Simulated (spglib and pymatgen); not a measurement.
Space group C2/c (No. 15); a = 16.182 Å, b = 6.511 Å, c = 7.290 Å, α = γ = 90.00°, β = 96.79°

```tsv
atom	site	symmetry	x	y	z
Sm	8f	1	0.4067	0.3879	0.0891
Sm	8f	1	0.2158	0.4261	0.3135
Sm	4e	2	0.0000	0.4239	0.2500
Ru	8f	1	0.1109	0.7177	0.0736
```

Question: What layers does a cut along (110) meet, and what is the surface unit cell?

Answer: Surface mesh 7.290 Å × 8.722 Å, angle 96.3°, area 63.19 Å². The stacking repeats (up to a lateral shift) every 6.035 Å. Layers (atoms within 0.1 Å grouped), per mesh:

| layer | height (Å) | atoms | gap to next (Å) |
|---|---|---|---|
| 1 | 0.00 | Ru | 0.22 |
| 2 | 0.22 | Sm2 | 0.91 |
| 3 | 1.13 | Sm | 0.21 |
| 4 | 1.34 | Ru | 0.19 |
| 5 | 1.52 | Sm | 0.92 |
| 6 | 2.44 | Sm | 0.19 |
| 7 | 2.63 | Ru | 0.21 |
| 8 | 2.84 | Sm | 0.91 |
| 9 | 3.75 | Sm2 | 0.22 |
| 10 | 3.97 | Ru | 0.92 |
| 11 | 4.89 | Sm | 0.23 |
| 12 | 5.11 | Sm | 0.92 |

The structure is the DFT-relaxed one (GGA, GGA+U or r2SCAN) of Materials Project entry mp-1104159. Analysis: spglib and pymatgen, 0.01 Å.
